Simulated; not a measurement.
Job for the program: R-CCSD(T)/aug-cc-pV(T+d)Z on PH3 (SMILES P) with ghost functions, monomers drawn apart or pushed together. Files ending in .json are basis or fitting sets from the Basis Set Exchange.

Input for the program:
```yaml
crystal:
  periodic: [false, false, false]
  atoms:
    - {symbol: P, position_ang: [-0.00429244, 0.30215666, 4.12475409]}
    - {symbol: H, position_ang: [-0.44845335, -1.02184115, 3.87801331]}
    - {symbol: H, position_ang: [-0.38485192, 0.27010176, 5.49104586]}
    - {symbol: H, position_ang: [-1.22893851, 0.88132924, 3.70531304]}
basis:
  gaussian:
    orbitals: aug-cc-pV_T+d_Z.json
    ghost_atoms:
      - {symbol: C, position_ang: [0.56978863, 0.14603393, -0.28144943]}
      - {symbol: O, position_ang: [-0.40381735, -0.22056000, 0.14747650]}
magnetization: {spin_polarized: false}
correlation: {method: ccsd_t, electrons: outside_noble_gas}
scf: {lower_state_search: off}
```

The head of its log:

```
WARN dft: RAYON_NUM_THREADS=1 ignored (pool sized by the plan → 1); use --threads N
Functional definition: HF
these checks for a lower state are left out or cut short: stability, starts, cluster_reference, orbital_swaps, neighbouring_geometries, increment
integrals: 1.02 GiB planned
1259 factors; integrals over basis functions are off by at most 1.2e-3 eV
mean field: 0.51 GiB planned
mean field evaluation 1: about -9319.0170 eV, gradient 9.8e0 eV
mean field evaluation 2: about -9319.0171 eV, gradient 9.8e0 eV
mean field evaluation 4: about -9319.6301 eV, gradient 1.1e0 eV
mean field evaluation 8: about -9319.6392 eV, gradient 4.5e-4 eV
mean field -9319.63921886 eV, -342.4904242148 hartree, gradient 1.3e-6 eV, S^2 0.000000; 0 other end points of the search recorded, 0 dependent functions left out
5 core orbitals not correlated
reference -9319.63921886 eV, -342.4904242148 hartree; 4, 4 occupied and 207, 207 virtual orbitals, 1259 factors
```

Q: What total energy does the run end on?

A: -342.6991 hartree (reference determinant -342.4904, T1 diagnostic 0.014).
